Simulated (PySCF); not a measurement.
Al₂H₈N₂O₄, neutral, multiplicity 1. Atoms are numbered in the order given.

```xyz
16

Al     0.0000     0.0000     1.3946
Al     0.0000     0.0000    -1.3946
N     -1.3431     0.1629     0.0000
H     -2.0581    -0.5637     0.0000
H     -1.8220     1.0647     0.0000
O      0.0169     1.5152     2.2084
H      0.5612     1.6946     2.9755
O     -0.0169    -1.5152     2.2084
H     -0.5612    -1.6946     2.9755
N      1.3431    -0.1629     0.0000
H      1.8220    -1.0647     0.0000
H      2.0581     0.5637     0.0000
O      0.0169     1.5152    -2.2084
H      0.5612     1.6946    -2.9755
O     -0.0169    -1.5152    -2.2084
H     -0.5612    -1.6946    -2.9755
```

Coordinates come from a PBE0-D3(BJ)/def2-SVP optimisation. The isomer is the one that the SMILES or the coordinates give; other isomers of the formula were not compared. Other conformers were not sampled.

Method: PySCF with B3LYP/pcSseg-1.

GIAO shieldings, no solvent; atoms listed in one row are averaged. δ = σ(ref) − σ: ¹⁵N against NH3 (σ = 265.5 ppm); ¹H against TMS (σ = 31.68 ppm); ¹⁷O against H2O (σ = 333.8 ppm), references at their B3LYP-D3(BJ)/def2-TZVP geometries, non-relativistic.

Question: Estimate the chemical shifts. (An estimate is asked for; the answer gives what the named calculation found.)

Answer: 
```tsv
nucleus	atoms	count	δ (ppm)
¹⁵N	N3, N10	2	30.0
¹H	H5, H11	2	0.98
¹H	H7, H9, H14, H16	4	0.86
¹H	H12, H4	2	0.46
¹⁷O	O6, O8, O13, O15	4	21.7
```
